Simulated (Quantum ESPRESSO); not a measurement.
Quadrupole interaction in K3SbBr6

```
CELL_PARAMETERS angstrom
      0.00000     5.93381     5.93381
      5.93381     0.00000     5.93381
      5.93381     5.93381     0.00000
ATOMIC_POSITIONS crystal
  K  0.75000 0.75000 0.75000
  K  0.25000 0.25000 0.25000
  K  0.50000 0.50000 0.50000
  Sb 0.00000 0.00000 0.00000
  Br 0.76353 0.23647 0.23647
  Br 0.23647 0.76353 0.76353
  Br 0.23647 0.76353 0.23647
  Br 0.76353 0.23647 0.76353
  Br 0.23647 0.23647 0.76353
  Br 0.76353 0.76353 0.23647
```
Geometry: a computed entry of the Materials Project; it was not checked against measured cells. It is K3SbBr6 in Fm-3m; whether this form has been observed was not checked. Stability against distortions was not tested.

Convention: |Vzz| is the largest principal value, η_Q = (Vxx − Vyy)/Vzz, |C_Q| = |eQVzz/h|. Cores are frozen. Against all-electron runs on small test molecules, this scheme's |Vzz| missed by −5 % on Br. The structure is static (0 K, no zero-point motion).

Quadrupole moments taken as inputs (sizes, barn, from the tables of PySCF and pymatgen): ³⁹K 0.0585, ¹²¹Sb 0.543, ⁷⁹Br 0.313.

What do the calculations give at each independent site (field gradients by the PAW reconstruction of the field gradient on a scalar-relativistic PBE ground state (a modified build of Quantum ESPRESSO, JTH datasets), 20 Ha, k-mesh 4×4×4 through Γ)?


| site | site symmetry | Vzz (a.u.) | η_Q | ∣C_Q∣ (MHz) |
|---|---|---|---|---|
| K1 (atoms 1, 2) | -43m | 0 | – | 0 (³⁹K) |
| K2 (atom 3) | m-3m | 0 | – | 0 (³⁹K) |
| Sb (atom 4) | m-3m | 0 | – | 0 (¹²¹Sb) |
| Br (atoms 5, 6, 7, 8, 9, 10) | 4mm | 2.225 | 0.00 | 164 (⁷⁹Br) |
